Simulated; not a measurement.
System: F vacancy in Na2SnF6 (P4_2/mnm) (charge state +1). All values below come from PBE, PAW (plane waves to 420 eV).

Settings: 72 host sites, the relaxed PBE lattice, the Γ point alone, smearing 0.01 eV, spin-restricted, no image-charge correction. No zero-point or tunnelling terms. The charge state is imposed; whether it is stable for some Fermi level was not computed. Forms of the defect that were not tried may lie lower.

One image of a converged migration path:

```yaml
crystal:
  lattice:
    - [10.33316, 0.00000, 0.00000]
    - [0.00000, 10.33316, 0.00000]
    - [0.00000, 0.00000, 10.28676]
  atoms:
    - { symbol: Na, position: [0.99131, 0.99926, 0.33831] }
    - { symbol: Na, position: [0.99743, 0.50554, 0.34686] }
    - { symbol: Na, position: [0.50081, 0.00342, 0.34029] }
    - { symbol: Na, position: [0.48854, 0.50030, 0.33352] }
    - { symbol: Na, position: [0.98969, 0.00050, 0.66192] }
    - { symbol: Na, position: [0.99842, 0.50161, 0.64392] }
    - { symbol: Na, position: [0.50137, 0.99895, 0.66416] }
    - { symbol: Na, position: [0.48867, 0.50171, 0.65716] }
    - { symbol: Na, position: [0.25583, 0.22979, 0.83119] }
    - { symbol: Na, position: [0.24660, 0.76274, 0.83515] }
    - { symbol: Na, position: [0.74078, 0.25046, 0.83260] }
    - { symbol: Na, position: [0.74325, 0.74955, 0.83496] }
    - { symbol: Na, position: [0.24998, 0.23642, 0.16925] }
    - { symbol: Na, position: [0.25857, 0.77253, 0.17161] }
    - { symbol: Na, position: [0.74033, 0.24946, 0.16665] }
    - { symbol: Na, position: [0.74667, 0.74563, 0.16261] }
    - { symbol: Sn, position: [0.99372, 0.00258, 0.99952] }
    - { symbol: Sn, position: [0.03136, 0.50255, 0.02679] }
    - { symbol: Sn, position: [0.50654, 0.00020, 0.00126] }
    - { symbol: Sn, position: [0.47498, 0.50252, 0.99207] }
    - { symbol: Sn, position: [0.24437, 0.24629, 0.50125] }
    - { symbol: Sn, position: [0.24672, 0.75620, 0.50124] }
    - { symbol: Sn, position: [0.74485, 0.25528, 0.49930] }
    - { symbol: Sn, position: [0.74287, 0.74790, 0.49905] }
    - { symbol: F, position: [0.36443, 0.86881, 0.99939] }
    - { symbol: F, position: [0.92422, 0.34872, 0.99607] }
    - { symbol: F, position: [0.86347, 0.85678, 0.99764] }
    - { symbol: F, position: [0.13200, 0.14147, 0.99803] }
    - { symbol: F, position: [0.15772, 0.64362, 0.01839] }
    - { symbol: F, position: [0.64467, 0.13640, 0.00086] }
    - { symbol: F, position: [0.63604, 0.61475, 0.99448] }
    - { symbol: F, position: [0.38404, 0.11296, 0.50740] }
    - { symbol: F, position: [0.38386, 0.61899, 0.49640] }
    - { symbol: F, position: [0.88318, 0.11967, 0.49913] }
    - { symbol: F, position: [0.88225, 0.61304, 0.49811] }
    - { symbol: F, position: [0.10589, 0.38264, 0.49663] }
    - { symbol: F, position: [0.10686, 0.89020, 0.50285] }
    - { symbol: F, position: [0.60537, 0.38942, 0.49830] }
    - { symbol: F, position: [0.60658, 0.88474, 0.50107] }
    - { symbol: F, position: [0.33870, 0.33735, 0.35842] }
    - { symbol: F, position: [0.34001, 0.85316, 0.36093] }
    - { symbol: F, position: [0.83470, 0.34939, 0.35383] }
    - { symbol: F, position: [0.83554, 0.84067, 0.35564] }
    - { symbol: F, position: [0.14907, 0.15791, 0.64652] }
    - { symbol: F, position: [0.15607, 0.65828, 0.64253] }
    - { symbol: F, position: [0.65455, 0.16041, 0.64278] }
    - { symbol: F, position: [0.65556, 0.65284, 0.64481] }
    - { symbol: F, position: [0.41716, 0.09538, 0.85765] }
    - { symbol: F, position: [0.40495, 0.60911, 0.84704] }
    - { symbol: F, position: [0.90007, 0.09375, 0.85620] }
    - { symbol: F, position: [0.98382, 0.55477, 0.85017] }
    - { symbol: F, position: [0.11462, 0.41592, 0.17444] }
    - { symbol: F, position: [0.08877, 0.91326, 0.14326] }
    - { symbol: F, position: [0.54802, 0.38716, 0.12977] }
    - { symbol: F, position: [0.59492, 0.90484, 0.14464] }
    - { symbol: F, position: [0.15510, 0.15054, 0.35807] }
    - { symbol: F, position: [0.15471, 0.66605, 0.35521] }
    - { symbol: F, position: [0.65412, 0.16079, 0.35557] }
    - { symbol: F, position: [0.65303, 0.65392, 0.35441] }
    - { symbol: F, position: [0.32846, 0.34463, 0.64688] }
    - { symbol: F, position: [0.33805, 0.84756, 0.64616] }
    - { symbol: F, position: [0.83587, 0.34894, 0.64446] }
    - { symbol: F, position: [0.83646, 0.83862, 0.64399] }
    - { symbol: F, position: [0.30153, 0.40046, 0.97756] }
    - { symbol: F, position: [0.08762, 0.91215, 0.85555] }
    - { symbol: F, position: [0.55576, 0.39260, 0.85420] }
    - { symbol: F, position: [0.59597, 0.90671, 0.85699] }
    - { symbol: F, position: [0.41382, 0.09488, 0.14349] }
    - { symbol: F, position: [0.40378, 0.60280, 0.14111] }
    - { symbol: F, position: [0.90018, 0.09313, 0.14301] }
    - { symbol: F, position: [0.90937, 0.58864, 0.14397] }
```
Cell charge +1.

Task: Which atoms (counted from 1) feel the largest forces?

Result: 
| atom | element | Fx | Fy | Fz (eV/Å) |
|---|---|---|---|---|
| 64 | F | 0.24 | -0.08 | 0.07 |
| 18 | Sn | -0.08 | 0.04 | 0.05 |
| 71 | F | -0.06 | 0.04 | 0.05 |
| 26 | F | -0.08 | 0.02 | 0.00 |
| 52 | F | -0.03 | 0.01 | -0.06 |
